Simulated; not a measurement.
## Parameter sweep on a (001) slab of NbSi2 (cut from a parent of space group no. 180; 18 atoms in the cell)

```xyz
18
Lattice="4.8062 0.0000 0.0000 -2.4031 4.1623 0.0000 0.0000 0.0000 22.9772" Properties=species:S:1:pos:R:3 pbc="T T T"
Nb     3.6102     2.0878    10.3932
Nb     2.3981    -0.0151     6.0197
Nb     1.1988     2.0967     8.2077
Nb     3.6309     2.0670    16.9957
Nb     2.3964     0.0348    12.5694
Nb     1.2155     2.0681    14.7736
Si     2.4155     2.8799     5.9993
Si    -1.2585     3.4937     8.1719
Si     1.1185     0.6309    10.4223
Si     0.0209     1.2895     6.0141
Si     3.6110     0.6477     8.1955
Si     1.2656     3.4995    10.3717
Si     2.3554     2.8283    12.6001
Si    -1.2882     3.5210    14.7967
Si     1.1464     0.6282    16.9891
Si     0.0323     1.3515    12.5435
Si     3.6538     0.6663    14.7654
Si     1.3146     3.5227    16.9660
```

Base run A: PBE, PAW files, self-consistent single point.

Its settings: basis.ecutwfc = 30.9 Ry; kpoints.mp_grid.grid = 4 4 1; hamiltonian.xc = pbe; hamiltonian.pseudopotentials = {kind: paw} (the program's default PAW files); scf.occupations.method = gaussian; scf.occupations.width = 0.0147 Ry.

The starting cell comes from a database of computed structures (which also holds hypothetical and non-ambient phases and stackings), without a prior relaxation at this level. The slab is cut from that crystal, and its faces are unrelaxed. Its atoms were displaced at random. Spin polarisation is off.

ΔF is the free energy per atom less that of run A. 

Runs:
- B: scf.mixing.preconditioner: default (the program chose LDOS) → none
- C: scf.mixing.preconditioner: default (the program chose LDOS) → kerker
- D: scf.mixing.preconditioner: default (the program chose LDOS) → kerker_dos
- E: scf.mixing.preconditioner: default (the program chose LDOS) → resta; scf.mixing.eps_inf: default → 5
- F: scf.mixing.preconditioner: default (the program chose LDOS) → ldos
- G: scf.mixing.preconditioner: default (the program chose LDOS) → local_kerker
- H: scf.mixing.preconditioner: default (the program chose LDOS) → kerker; scf.mixing.q_tf: default → 0.2
- I: scf.mixing.preconditioner: default (the program chose LDOS) → kerker; scf.mixing.q_tf: default → 0.5
- J: scf.mixing.preconditioner: default (the program chose LDOS) → kerker; scf.mixing.q_tf: default → 1.5

```csv
run,ΔF (meV/atom),largest force (eV/Å),iterations
A,0.00,0.938,11
B,0.00,0.938,28
C,0.00,0.938,31
D,0.00,0.938,32
E,0.00,0.938,22
F,0.00,0.938,11
G,0.00,0.938,17
H,0.00,0.938,25
I,0.00,0.938,26
J,0.00,0.938,29
```

Runs B, C, D, E, F, G, H, I, J gave the same state as A (within 1 meV/atom). The fewest iterations to that state were 11 (A, F); the most were 32.

Keys are those of the program.
